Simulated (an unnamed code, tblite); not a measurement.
Potential energy curve for SMILES OC. The C1–H6 bond (C1 also carries H, H, O; H6 carries nothing else) is varied alone, starting from the PBE0/def2-TZVP optimised geometry.

- GFN2-xTB, 300 K electronic temperature (tblite)
- MRCISD+Q = FIC MRCISD+Q on CASSCF(2,2)/cc-pVTZ, frozen core in the unnamed code

Energies relative to the lowest point of each curve near equilibrium, in kJ/mol; the last columns give the difference from MRCISD+Q:

| R / Å | GFN2-xTB | MRCISD+Q | GFN2-xTB − MRCISD+Q |
|---|---|---|---|
| 0.81 | 237.7 | 231.5 | 6.2 |
| 0.87 | 125.9 | 125.1 | 0.8 |
| 0.95 | 42.6 | 43.3 | -0.6 |
| 0.99 | 20.3 | 20.7 | -0.4 |
| 1.02 | 9.7 | 9.9 | -0.2 |
| 1.06 | 1.9 | 1.9 | 0.0 |
| 1.10 | 0.0 | 0.0 | 0.0 |
| 1.13 | 1.6 | 1.8 | -0.2 |
| 1.18 | 8.6 | 9.5 | -0.9 |
| 1.27 | 30.8 | 34.1 | -3.3 |
| 1.38 | 67.3 | 74.8 | -7.5 |
| 1.46 | 96.9 | 107.6 | -10.7 |
| 1.62 | 158.6 | 173.6 | -15.0 |
| 1.82 | 232.8 | 248.4 | -15.5 |
| 2.00 | 292.7 | 304.2 | -11.5 |
| 2.18 | 344.4 | 348.5 | -4.1 |
| 2.44 | 404.4 | 393.5 | 10.9 |
| 2.69 | 446.8 | 419.7 | 27.0 |
| 2.98 | 480.2 | 436.1 | 44.1 |
| 3.33 | 503.8 | 445.0 | 58.8 |
| 3.85 | 516.7 | 449.2 | 67.5 |

GFN2-xTB is furthest from MRCISD+Q at 3.85 (67.5 kJ/mol, above); its mean absolute difference over the points is 13.6 kJ/mol.
